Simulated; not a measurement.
The crystal is CaHBr (layers cut from the bulk crystal).

The cell holds 12 atoms: 4 Br, 4 Ca and 4 H. Cell: a = 3.758 Å, b = 3.758 Å, c = 48.500 Å, α = 90.0°, β = 90.0°, γ = 90.0°. It derives from CaHBr. Regions: layer 1, 6 atoms (2 Br, 2 Ca and 2 H); layer 2, 6 atoms (2 Br, 2 Ca and 2 H). Vacuum lies along c.

```xyz
12
Lattice="3.7578 0.0000 0.0000 0.0000 3.7578 0.0000 0.0000 0.0000 48.5000" Properties=species:S:1:pos:R:3
Br    0.0000    1.8789   17.9248
Ca    1.8789    0.0000   19.2551
H     1.8789    1.8789   20.5185
H     0.0000    0.0000   20.5185
Ca    0.0000    1.8789   21.7852
Br    1.8789    0.0000   23.0401
Br    0.0000    1.8789   25.4599
Ca    1.8789    0.0000   26.7148
H     1.8789    1.8789   27.9815
H     0.0000    0.0000   27.9815
Ca    0.0000    1.8789   29.2449
Br    1.8789    0.0000   30.5752
```

The structure was relaxed with PBEsol-D3(BJ). In the band run's own cell and settings the largest force is 0.07 eV/Å. The runs that relaxed it are not among those shown.

Gaps computed with an electronic-structure code without a self-energy: PBEsol 3.91 eV and PBEsol+SOC 3.89 eV.

Question: What gap should G0W0 on PBEsol give (6×6×1 mesh, 814 empty bands, screening to 65 eV, PAW set soft_1 files)?

About 6.59 eV: on its mesh the run moves the gap from 3.91 eV by +2.67 eV. Bands and cutoff are finite, so the gap is not at the basis limit. The miss can reach some tenths of an eV and take either sign; the mesh is an error of its own. The mesh in the plane is coarse for a sheet; gap and any exciton binding can still move on denser ones. The many-body steps are scalar-relativistic: spin-orbit coupling is not in them.

Wall times in the study that this comes from, which may hold more runs than are used here (CaHBr, 12 atoms, k-mesh 6×6×1, cutoff 420 eV), all on 1 × NVIDIA H100 80GB HBM3 (shared by up to 6 runs) with 2 threads of AMD EPYC 7R13 (Zen 3), shared host:

| run | level | empty bands | screening cutoff | frequencies | wall time |
| --- | --- | --- | --- | --- | --- |
| SCF and bands | PBEsol | – | – | – | 10 s |
| G0W0 | PBEsol | 814 | 65 eV | contour deformation | 75 s |
| SCF and bands | PBEsol, spin-orbit | – | – | – | 15 s |

[Paths, hosts, dates, memory and timing lines, banners, echoed tables and standing remarks are left out of the program output.]

[Logs are printed without paths, hosts, clocks, repeated set-up lines and the standing remarks that a program may print on its own settings, such as how far it seeks lower states.]

[Runs of the session that timed out or met a known fault of the program may be left out.]

[Cells called generated may have been cut or substituted from an entry of the Crystallography Open Database or the Materials Project.]

[Hosts, paths, dates, database ids (printed as entryN), source tags and the programs' standing remarks are cut or masked in the printed files.]
